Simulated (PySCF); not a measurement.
Gas-phase reaction: 3 AsH2 = 2 AsH3 + As

Method: PySCF energies plus ideal-gas RRHO corrections (1 bar). † marks an energy on the PBE0/def2-TZVP geometry and frequencies; other levels use their own. MP2 and CCSD(T) freeze the core. 6-31G* has spherical d functions here. Open shells (unrestricted): AsH2 (multiplicity 2), As (multiplicity 4); the rest are closed-shell singlets. B3LYP is the form with VWN-RPA correlation. As: all electrons, no relativistic terms. AsH2: computed as isolated molecules; such fragments, hydroxides, amides, oligomers or adducts are transient or little studied in the gas. MP2 isn't extrapolated to the basis-set limit; its ΔH°(298 K) is -91.5 kJ in def2-SVP and -86.1 kJ in def2-TZVPP. CCSD(T) isn't extrapolated to the basis-set limit; its ΔH°(298 K) is -83.2 kJ in def2-SVP and -72.0 kJ in def2-TZVPP. The harmonic model lacks anharmonicity and excited electronic states, which grow with temperature; levels with a mode under 35 cm⁻¹ are left out.

ΔH° and ΔS° at 298 K: B3LYP/6-31G* -43 kJ, -56 J/K; B3LYP/def2-TZVP† -37 kJ, -56 J/K; CCSD(T)/def2-TZVPP† -72 kJ, -56 J/K; HF/6-31G* -71 kJ, -56 J/K; HF/def2-TZVP† -62 kJ, -56 J/K; MP2/def2-SVP† -92 kJ, -56 J/K.

Problem. With the heat capacities included, give log10 K (1 bar) at 800, 1400, 1600, 1800, 2000 K from B3LYP/6-31G*, B3LYP/def2-TZVP†, CCSD(T)/def2-TZVPP†, HF/6-31G*, HF/def2-TZVP†, MP2/def2-SVP†.

Solution. 
```json
[
 {"T (K)": "800", "B3LYP/6-31G*": "-0.2", "B3LYP/def2-TZVP†": "-0.5", "CCSD(T)/def2-TZVPP†": "1.8", "HF/6-31G*": "1.7", "HF/def2-TZVP†": "1.1", "MP2/def2-SVP†": "3.0"},
 {"T (K)": "1400", "B3LYP/6-31G*": "-1.3", "B3LYP/def2-TZVP†": "-1.5", "CCSD(T)/def2-TZVPP†": "-0.2", "HF/6-31G*": "-0.3", "HF/def2-TZVP†": "-0.6", "MP2/def2-SVP†": "0.5"},
 {"T (K)": "1600", "B3LYP/6-31G*": "-1.5", "B3LYP/def2-TZVP†": "-1.6", "CCSD(T)/def2-TZVPP†": "-0.5", "HF/6-31G*": "-0.6", "HF/def2-TZVP†": "-0.8", "MP2/def2-SVP†": "0.1"},
 {"T (K)": "1800", "B3LYP/6-31G*": "-1.6", "B3LYP/def2-TZVP†": "-1.7", "CCSD(T)/def2-TZVPP†": "-0.7", "HF/6-31G*": "-0.8", "HF/def2-TZVP†": "-1.0", "MP2/def2-SVP†": "-0.2"},
 {"T (K)": "2000", "B3LYP/6-31G*": "-1.7", "B3LYP/def2-TZVP†": "-1.8", "CCSD(T)/def2-TZVPP†": "-0.9", "HF/6-31G*": "-1.0", "HF/def2-TZVP†": "-1.2", "MP2/def2-SVP†": "-0.4"}
]
```
